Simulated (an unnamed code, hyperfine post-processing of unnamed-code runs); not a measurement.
# LiZnFeO3: working out a paramagnetic 7Li shift

A spin-polarised calculation (DFT, PBEsol+U, plane-wave PAW, default files (PAW set soft_2), collinear spin, scalar-relativistic; the unnamed code) with all Fe moments parallel (S = 2.5 each) puts a spin density ρ↑ − ρ↓ of 0.02594 e/Å³, counted along the moments, at one Li nucleus (7 Fe through links of 88 to 91° (10) and 175° (2)). Take g = 2, spin-only moments and Θ = 0 K (a pure Curie law); γ/2π of 7Li is 16.5483 MHz/T.

**Task.** Find the contact field, the hyperfine constant and the contact shift at 340 K and 360 K, supposing that the crystal is a paramagnet with these local moments at both.

1. A spin density ρ_s carries a moment density μB ρ_s, and the contact field is B_c = (2μ₀/3) μB ρ_s. For 1 e/Å³ that is 7.769 T, so B_c = 0.2015 T.

2. With H = A S·I summed over the ions, A = γB_c/(2πS) = 16.5483 × 0.2015 / 2.5 = 1.33 MHz.

3. In a field B0 the paramagnet reaches only a fraction of saturation, M/M_sat = g μB (S + 1) B0 / [3 k_B (T − Θ)]. At 340 K this is 4.6098e-03 per tesla, or 4.33 % at 9.4 T.

4. The shift is that fraction of B_c over B0, so B0 drops out: δ = 0.2015 × 4.6098e-03 × 10⁶ = 929 ppm at 340 K.

5. At 360 K it scales by (340 − Θ)/(360 − Θ) = 0.944, to 877 ppm.

6. The sign says that the spin at the nucleus is parallel to the Fe moments, as where half-filled orbitals delocalise onto the site. Over this level and the 2 others of the session's ladder with the same moment and an open gap (any hybrids aside), the field runs from 0.156 to 0.202 T. Orbital and pseudocontact parts are not included.

Wall times in the study that this comes from, which may hold more runs than are used here (unnamed code, LiZnFeO3, 12 atoms, k-mesh 4×6×6), all on 4 threads of Arm Neoverse V2, shared host:

| run | level | cutoff | runs | wall time |
| --- | --- | --- | --- | --- |
| relaxation of atoms and fields at the nuclei | PBEsol+U, spin-polarised | 420 eV | 1 | 63 s |
| SCF and fields at the nuclei | PBEsol+U, spin-polarised | 420 eV | 2 | 24 to 33 s each |
| SCF and fields at the nuclei | r2SCAN, spin-polarised | 500 eV | 1 | 69 s |
| SCF and fields at the nuclei | LDA+U, spin-polarised | 420 eV | 1 | 23 s |
| SCF and fields at the nuclei (altered settings) | PBEsol+U, spin-polarised | 420 eV | 2 | 32 to 53 s each |

[Hosts, paths, dates, database ids (printed as entryN), source tags and the programs' standing remarks are cut or masked in the printed files.]
